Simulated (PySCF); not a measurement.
Gas-phase reaction: PO₂ + H₂O ⇌ HPO₃ + H

Energies from PySCF (xtb for GFN2), thermal terms from the rigid-rotor harmonic-oscillator model, ideal gas at 1 bar. † marks an energy on the PBE0/def2-TZVP geometry and frequencies; other levels use their own. 6-31G* has spherical d functions here. Open shells (unrestricted): PO₂ (multiplicity 2), H (multiplicity 2); the rest are closed-shell singlets. GFN2 has no spin-polarisation term. B3LYP is the form with VWN-RPA correlation. HPO₃: computed as isolated molecules; such fragments, hydroxides, amides, oligomers or adducts are transient or little studied in the gas. The harmonic model lacks anharmonicity and excited electronic states, which grow with temperature; levels with a mode under 35 cm⁻¹ are left out. Internal rotation in HPO₃ is treated as a harmonic vibration of one conformer, which makes the entropy rough.

ΔH° and ΔS° at 298 K: B3LYP/6-31G* 63 kJ, -48 J/K; B3LYP/def2-TZVP† 59 kJ, -49 J/K; BLYP/def2-TZVP† 77 kJ, -49 J/K; GFN2-xTB 55 kJ, -46 J/K.

**Question.** With the heat capacities included, give log10 K (1 bar) at 600, 800, 1400, 1600, 1800 K from B3LYP/6-31G*, B3LYP/def2-TZVP†, BLYP/def2-TZVP†, GFN2-xTB.

**Answer.** 
| T (K) | B3LYP/6-31G* | B3LYP/def2-TZVP† | BLYP/def2-TZVP† | GFN2-xTB |
|---|---|---|---|---|
| 600 | -7.9 | -7.6 | -9.1 | -7.1 |
| 800 | -6.4 | -6.2 | -7.4 | -5.7 |
| 1400 | -4.3 | -4.2 | -4.9 | -3.8 |
| 1600 | -3.9 | -3.8 | -4.4 | -3.5 |
| 1800 | -3.6 | -3.5 | -4.0 | -3.2 |
